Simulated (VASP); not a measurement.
## Lattice of Li2Pd across functionals and dispersion corrections

Which functional gives the lattice of Li2Pd as experiment finds it, and is a dearer one worth its cost? The levels: PBEsol, LDA, PBE, r2SCAN and PBEsol + D3(BJ). The start is a cell from a database of measured crystal structures.

Main program and level: VASP 6.6.1; PBEsol; plane waves and PAW (Li_sv, Pd), in the first sound run; inputs show where later runs differ.

## 1. Starting point

Before any relaxation, the start is as follows. It takes space group P6/mmm (No. 191, hexagonal). Conventional cell: a = 4.222 Å, b = 4.222 Å, c = 2.724 Å, α = 90.00°, β = 90.00°, γ = 120.00°. Nearest to Li lie 5 Li at 2.44 to 2.72 Å and 6 Pd at 2.79 Å. Nearest to Pd lie 2 Pd at 2.72 Å and 12 Li at 2.79 Å. Farther neighbours are not listed.

Structure file:

```cif
data_structure
_symmetry_space_group_name_H-M 'P6/mmm'
_symmetry_Int_Tables_number 191
_cell_length_a 4.2220
_cell_length_b 4.2220
_cell_length_c 2.7240
_cell_angle_alpha 90.000
_cell_angle_beta 90.000
_cell_angle_gamma 120.000
_cell_volume 42.05
loop_
_atom_site_label
_atom_site_type_symbol
_atom_site_symmetry_multiplicity
_atom_site_Wyckoff_symbol
_atom_site_fract_x
_atom_site_fract_y
_atom_site_fract_z
_atom_site_occupancy
Li1 Li 2 d 0.33333 0.66667 0.50000 1
Pd1 Pd 1 a 0.00000 0.00000 0.00000 1
```

## 2. Relaxation with PBEsol

Properties are meant for the cell that this level of theory prefers, so cell and atoms are relaxed first (ISIF = 3) until forces and stress are small; EDIFFG sets the threshold. PBEsol restores the gradient expansion of exchange and is tuned for the cells of solids.

File INCAR:

```
SYSTEM = Li2Pd
PREC = Accurate
ENCUT = 700
EDIFF = 1E-06
NELM = 100
ISMEAR = -1
SIGMA = 0.05
LREAL = .FALSE.
ALGO = Normal
GGA = PS
NBANDS = 14
LASPH = .TRUE.
LORBIT = 11
LWAVE = .FALSE.
LCHARG = .FALSE.
KPAR = 2
IBRION = 2
NSW = 60
ISIF = 3
EDIFFG = -0.01
```

File POSCAR:

```
Li2Pd
1.0
    4.2220000000      0.0000000000      0.0000000000
   -2.1110000000      3.6563592548      0.0000000000
    0.0000000000      0.0000000000      2.7240000000
Li Pd
2 1
Direct
    0.3333333333      0.6666666667      0.5000000000
    0.6666666667      0.3333333333      0.5000000000
    0.0000000000      0.0000000000      0.0000000000
```

File KPOINTS:

```
Automatic mesh
0
Gamma
5 5 7
0 0 0
```

PAW data sets: Li_sv and Pd (PBE family, release 64).

Run with:

```bash
$ mpirun -np 2 vasp_std
```

Log:

```text
[banner, memory and clock lines left out]
running    2 mpi-ranks, on    1 nodes
 distrk:  each k-point on    1 cores,    2 groups
 distr:  one band on    1 cores,    1 groups

 POSCAR found type information on POSCAR LiPd
 POSCAR found :  2 types and       3 ions
|                                                                             |
|               ----> ADVICE to this user running VASP <----                  |
|                                                                             |
|     You enforced a specific xc type in the INCAR file but a different       |
|     [... a line on the potential file left out ...]
|     I HOPE YOU KNOW WHAT YOU ARE DOING!                                     |
|                                                                             |

 LDA part: xc-table for (Slater+PW92), standard interpolation
 POSCAR, INCAR and KPOINTS ok, starting setup
 FFT: planning ... GRIDC
 FFT: planning ... GRID_SOFT
 FFT: planning ... GRID
 WAVECAR not read
 entering main loop
       N       E                     dE             d eps       ncg     rms          rms(c)
DAV:   1     0.849827582318E+02    0.84983E+02   -0.83817E+03   560   0.142E+03
DAV:   2    -0.355239867739E+01   -0.88535E+02   -0.80133E+02   626   0.279E+02
DAV:   3    -0.111189928845E+02   -0.75666E+01   -0.74125E+01  1066   0.547E+01
DAV:   4    -0.112568234206E+02   -0.13783E+00   -0.13700E+00   634   0.996E+00
DAV:   5    -0.112600171924E+02   -0.31938E-02   -0.31929E-02   848   0.117E+00    0.553E+00
DAV:   6    -0.110394347065E+02    0.22058E+00   -0.26484E+00   620   0.149E+01    0.253E+00
DAV:   7    -0.108482635917E+02    0.19117E+00   -0.44061E-01   608   0.655E+00    0.756E-01
DAV:   8    -0.108385905212E+02    0.96731E-02   -0.22252E-02   782   0.968E-01    0.391E-01
DAV:   9    -0.108369320440E+02    0.16585E-02   -0.92256E-03   722   0.843E-01    0.781E-02
DAV:  10    -0.108369968778E+02   -0.64834E-04   -0.23433E-04   720   0.149E-01    0.295E-02
DAV:  11    -0.108369968673E+02    0.10478E-07   -0.61171E-05   692   0.681E-02    0.463E-03
DAV:  12    -0.108369965475E+02    0.31982E-06   -0.16238E-06   600   0.123E-02
   1 F= -.10836997E+02 E0= -.10830979E+02  d E =-.108370E+02
 curvature:   0.00 expect dE= 0.000E+00 dE for cont linesearch  0.000E+00
 trial: gam= 0.00000 g(F)=  0.103E-46 g(S)=  0.230E-01 ort = 0.000E+00 (trialstep = 0.100E+01)
 search vector abs. value=  0.230E-01
 bond charge predicted
       N       E                     dE             d eps       ncg     rms          rms(c)
DAV:   1    -0.109656219348E+02   -0.12863E+00   -0.21301E+00   584   0.144E+01    0.242E+00
DAV:   2    -0.109001997426E+02    0.65422E-01   -0.65670E-01   644   0.802E+00    0.150E+00
DAV:   3    -0.108579423974E+02    0.42257E-01   -0.96780E-02   614   0.310E+00    0.460E-01
DAV:   4    -0.108551479454E+02    0.27945E-02   -0.70165E-03   728   0.555E-01    0.113E-01
DAV:   5    -0.108551748321E+02   -0.26887E-04   -0.14994E-03   730   0.304E-01    0.558E-02
DAV:   6    -0.108551806270E+02   -0.57950E-05   -0.64537E-05   730   0.820E-02    0.154E-02
DAV:   7    -0.108551842066E+02   -0.35796E-05   -0.90606E-06   812   0.199E-02    0.386E-03
DAV:   8    -0.108551838135E+02    0.39309E-06   -0.21479E-07   388   0.493E-03
   2 F= -.10855184E+02 E0= -.10849511E+02  d E =-.181873E-01
[...]
3 F= -.10862217E+02 E0= -.10857932E+02  d E =-.252200E-01
[...]
4 F= -.10862303E+02 E0= -.10858309E+02  d E =-.253068E-01
[...]
5 F= -.10867832E+02 E0= -.10865465E+02  d E =-.552881E-02
[...]
6 F= -.10868347E+02 E0= -.10866334E+02  d E =-.604363E-02
[...]
7 F= -.10869845E+02 E0= -.10867638E+02  d E =-.149778E-02
 trial-energy change:   -0.001498  1 .order   -0.001525   -0.003392    0.000343
 step:   1.1754(harm=  1.1803)  dis= 0.00000  next Energy=   -10.869861 (dE=-0.151E-02)
 bond charge predicted
       N       E                     dE             d eps       ncg     rms          rms(c)
DAV:   1    -0.108702660823E+02   -0.42192E-03   -0.44350E-03   560   0.668E-01    0.141E-01
DAV:   2    -0.108699791456E+02    0.28694E-03   -0.25998E-03   620   0.486E-01    0.804E-02
DAV:   3    -0.108698597081E+02    0.11944E-03   -0.32704E-04   590   0.175E-01    0.218E-02
DAV:   4    -0.108698569191E+02    0.27890E-05   -0.15887E-05   818   0.250E-02    0.272E-03
DAV:   5    -0.108698566807E+02    0.23844E-06   -0.25565E-06   546   0.124E-02
   8 F= -.10869857E+02 E0= -.10867671E+02  d E =-.150975E-02
 curvature:  -0.60 expect dE=-0.527E-05 dE for cont linesearch -0.618E-06
 trial: gam=-0.00873 g(F)=  0.264E-47 g(S)=  0.874E-05 ort = 0.523E-04 (trialstep = 0.127E+01)
 search vector abs. value=  0.803E-05
 reached required accuracy - stopping structural energy minimisation
```

Wall time 21 s (2 MPI ranks of Intel Xeon 6975P-C (Granite Rapids), shared host); peak memory 0.37 GiB; 41 s of CPU time.

Lines that name or quote the potential files are left out of all logs, and their timing lines are given in words.

Parts of OUTCAR (step 2):

```text
ion  position               nearest neighbor table
   1  0.333  0.667  0.500-   2 2.44   2 2.44   2 2.44   3 2.79   3 2.79   3 2.79   3 2.79   3 2.79
                             3 2.79
   2  0.667  0.333  0.500-   1 2.44   1 2.44   1 2.44   3 2.79   3 2.79   3 2.79   3 2.79   3 2.79
                             3 2.79
   3  0.000  0.000  0.000-   1 2.79   2 2.79   1 2.79   2 2.79   2 2.79   2 2.79   1 2.79   1 2.79
                             2 2.79   2 2.79   1 2.79   1 2.79

  LATTYP: Found a hexagonal cell.
 ALAT       =     4.2220000000
 C/A-ratio  =     0.6451918522

 Subroutine GETGRP returns: Found 24 space group operations
 (whereof 24 operations were pure point group operations)

The static configuration has the point symmetry D_6h.

 Found     20 irreducible k-points:

   k-points           NKPTS =     20   k-points in BZ     NKDIM =     20   number of bands    NBANDS=     14

   dimension x,y,z NGX =    36 NGY =   36 NGZ =   24
   dimension x,y,z NGXF=    72 NGYF=   72 NGZF=   48

   ENCUT  =  700.0 eV  51.45 Ry    7.17 a.u.   9.11  9.11  5.88*2*pi/ulx,y,z

   NELECT =      16.0000    total number of electrons

 k-points in reciprocal lattice and weights: Automatic mesh
   0.00000000  0.00000000  0.00000000       0.006
   0.20000000  0.00000000  0.00000000       0.034
   0.40000000  0.00000000  0.00000000       0.034
   0.20000000  0.20000000  0.00000000       0.034
   0.40000000  0.20000000  0.00000000       0.034
   0.00000000  0.00000000  0.14285714       0.011
   0.20000000  0.00000000  0.14285714       0.069
   0.40000000  0.00000000  0.14285714       0.069
   0.20000000  0.20000000  0.14285714       0.069
[...]
0.20000000  0.20000000  0.42857143       0.069
   0.40000000  0.20000000  0.42857143       0.069

 average (electrostatic) potential at core
       1 -59.7723       2 -59.7723       3 -75.4163

 E-fermi :   4.7761

 k-point     1 :       0.0000    0.0000    0.0000
  band No.  band energies     occupation
    ...
      4       0.5513      2.00000
      5       1.5516      2.00000
      6       1.5516      2.00000
      7       3.6662      2.00000
      8       3.6662      2.00000
      9       8.4349      0.00000
     10       8.4349      0.00000
     11       9.9669      0.00000
     12       9.9669      0.00000
     13      13.5466      0.00000
    ...

 k-point     2 :       0.2000    0.0000    0.0000
  band No.  band energies     occupation
    ...
      4       0.6852      2.00000
      5       1.5671      2.00000
      6       1.7616      2.00000
      7       3.6447      2.00000
      8       3.6619      2.00000
      9       6.2008      0.00000
     10       6.8479      0.00000
     11      11.1000      0.00000
     12      12.0955      0.00000
     13      14.3710      0.00000
    ...

 k-point     3 :       0.4000    0.0000    0.0000
  band No.  band energies     occupation
    ...
      5       2.0042      2.00000
      6       2.2167      2.00000
      7       3.6105      2.00000
      8       3.6549      2.00000
      9       3.6954      2.00000
     10       5.4224      0.00000
     11      11.3999      0.00000
     12      15.2846      0.00000
     13      16.2798      0.00000
     14      19.0031      0.00000

  Total        0.0149761      0.0149761     -0.0097280      0.0000000      0.0000000      0.0000000
  in kB        0.5834602      0.5834602     -0.3789977      0.0000000      0.0000000      0.0000000
  external PRESSURE =       0.2626409 kB  Pullay stress =       0.0000000 kB

  energy-cutoff  :      700.00
  volume of cell :       41.12
      direct lattice vectors                 reciprocal lattice vectors
     4.271412051  0.000000000 -0.000000000     0.234114618  0.135166138 -0.000000000
    -2.135706025  3.699151346  0.000000000    -0.000000000  0.270332275 -0.000000000
     0.000000000  0.000000000  2.602709001     0.000000000 -0.000000000  0.384215062

 POSITION                                       TOTAL-FORCE (eV/Angst)
 -----------------------------------------------------------------------------------
     -0.00000      2.46610      1.30135        -0.000000     -0.000000      0.000000
      2.13571      1.23305      1.30135         0.000000      0.000000      0.000000
      0.00000      0.00000      0.00000        -0.000000      0.000000     -0.000000
 -----------------------------------------------------------------------------------
    total drift:                                0.000000      0.000000     -0.000000

  FREE ENERGIE OF THE ION-ELECTRON SYSTEM (eV)
  ---------------------------------------------------
  free  energy   TOTEN  =       -10.8698566807 eV

  energy  without entropy=      -10.8654857489  energy(sigma->0) =      -10.86767121

 reached required accuracy - stopping structural energy minimisation

 total charge
# of ion       s       p       d       tot
------------------------------------------
    1        2.040   0.071   0.000   2.110
    2        2.040   0.071   0.000   2.110
    3        0.574   0.299   8.580   9.452
--------------------------------------------------
tot          4.653   0.440   8.580  13.673

[... 3 further parts left out ...]
```

The k-mesh is coarse for a metal. The PAW data sets were made with PBE, which is usual practice but a small mismatch for other functionals. The run keeps the 24 symmetry operations of its start, so it cannot find a distortion of lower symmetry.

Relaxation path:

| step | energy less that of the first step (eV) | largest force (eV/Å) | pressure (GPa) | volume (Å³) |
| --- | --- | --- | --- | --- |
| 1 | 0.0000 | 0.0000 | -1.77 | 42.05 |
| 2 | -0.0182 | 0.0000 | -0.47 | 41.11 |
| 3 | -0.0252 | 0.0000 | 0.92 | 40.25 |
| 4 | -0.0253 | 0.0000 | 1.10 | 40.14 |
| 5 | -0.0308 | 0.0000 | 0.90 | 40.47 |
| 6 | -0.0313 | 0.0000 | 0.87 | 40.59 |
| 7 | -0.0328 | 0.0000 | -0.08 | 41.18 |
| 8 | -0.0329 | 0.0000 | 0.03 | 41.12 |

| conventional cell, symmetrised | before | after | change |
| --- | --- | --- | --- |
| a (Å) | 4.222 | 4.271 | +1.2 % |
| b (Å) | 4.222 | 4.271 | +1.2 % |
| c (Å) | 2.724 | 2.603 | -4.5 % |
| volume (Å³/atom) | 14.02 | 13.71 | -2.2 % |

Final coordinates:

```xyz
3
Lattice="4.2714 0.0000 0.0000 -2.1357 3.6992 0.0000 0.0000 0.0000 2.6027" Properties=species:S:1:pos:R:3 pbc="T T T"
Li    0.0000    2.4661    1.3014
Li    2.1357    1.2331    1.3014
Pd    0.0000    0.0000    0.0000
```

This step gave:

```yaml
electrons: 16
bands: 14
irreducible_k_points: 20
symmetry_operations: 24
free_energy_toten: -10.87 eV
energy_at_zero_smearing: -10.87 eV
fermi_energy: 4.776 eV
pressure: 0.02626 GPa
metallic: yes
scf_cycles_over_all_ionic_steps: 59
```

It ends with forces that vanish by symmetry and a pressure of 0.03 GPa. The volume lies -2.2 % from that of the database's start, which holds the thermal and zero-point expansion of its experiment. The conventional cell has a = 4.271 and c = 2.603 Å.

[end of part 1 of 3]

[Lines on the potential files, build, host, timing and source positions are cut from VASP's logs without a mark.]

[Logs are printed without paths, hosts, clocks, repeated set-up lines and the standing remarks that a program may print on its own settings, such as how far it seeks lower states.]

[Hosts, paths, dates, database ids (printed as entryN), source tags and the programs' standing remarks are cut or masked in the printed files.]

[A measured line is paired with the nearest computed mode of its activity, which favours agreement.]

[In band tables of VASP the shares of atoms and orbitals are scaled to a sum of 1 inside the atoms' spheres.]
